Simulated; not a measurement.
Molecule: C$_{2}$H$_{2}$ClF$_{3}$, charge 0, multiplicity 1. 
Structure (B3LYP-D3(BJ)/def2-TZVP minimum search):
```xyz
8

C     -0.7468    -0.5363    -0.3693
C      0.7252    -0.2391    -0.1612
F      1.0808     0.9542    -0.6575
F      1.4501    -1.1814    -0.8035
F      1.0751    -0.2701     1.1323
Cl    -1.7884     0.6567     0.4435
H     -0.9630    -1.5209     0.0362
H     -0.9583    -0.5146    -1.4348
```
Charge 0, spin multiplicity 1.

Basis-set convergence of Hartree-Fock and CCSD(T) correlation energies (hartree) with the program. Cores are frozen in the correlated levels unless marked. No spin-orbit coupling. Non-relativistic.

```csv
basis,functions,E(HF),"E(corr, CCSD(T))"
cc-pV(D+d)Z,103,-834.75177,-1.02015
cc-pV(T+d)Z,217,(withheld),(withheld)
```

Problem. What belongs in the gaps?

Solution. 
- cc-pV(T+d)Z, E(HF): -834.89375
- cc-pV(T+d)Z, E(corr, CCSD(T)): -1.33602
